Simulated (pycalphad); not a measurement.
Source of the numbers: pycalphad with the COST 507 light-alloy database (1999); pressure 1 atm. No gas phase is included, though pure Mg would boil below 1377 °C. The data set is of 1999 and partly superseded. Diffusion is slow at the low end, where real alloys seldom reach equilibrium.

Molar enthalpy of Mg-10.34Al-9.74Cu (at.%) in equilibrium (SER reference):

```tsv
T (°C)	H (kJ/mol)	phases
1377	47.15	LIQUID
1277	43.77	LIQUID
1177	40.40	LIQUID
1077	37.02	LIQUID
977	33.65	LIQUID
877	30.29	LIQUID
777	26.93	LIQUID
677	23.58	LIQUID
577	20.30	LIQUID
527	18.73	LIQUID
477	8.13	HCP_A3 + LAVES_C15
427	6.03	HCP_A3 + LAVES_C36 + LAVES_C15
377	4.36	HCP_A3 + LAVES_C36
277	1.46	HCP_A3 + LAVES_C36
177	-1.29	HCP_A3 + LAVES_C36
77	-3.90	HCP_A3 + LAVES_C36
```

Cooling from 527 °C to 477 °C, across the freezing range, releases 10.6 kJ/mol, or 373 J/g. The slope is 31 J/(mol K) in the liquid and 42 J/(mol K) just below the solidus, where it includes any heat of precipitation. Liquidus 527 °C, solidus 508 °C. Changes were sought between steps of 50 K, so a narrower field can be missed.

Database names, with the compositions (at.%) that they take in these runs: LAVES_C15: Cu 36 Mg 33 Al 29; LAVES_C36: Al 33 Cu 32-34 Mg 33. HCP_A3 is hcp.
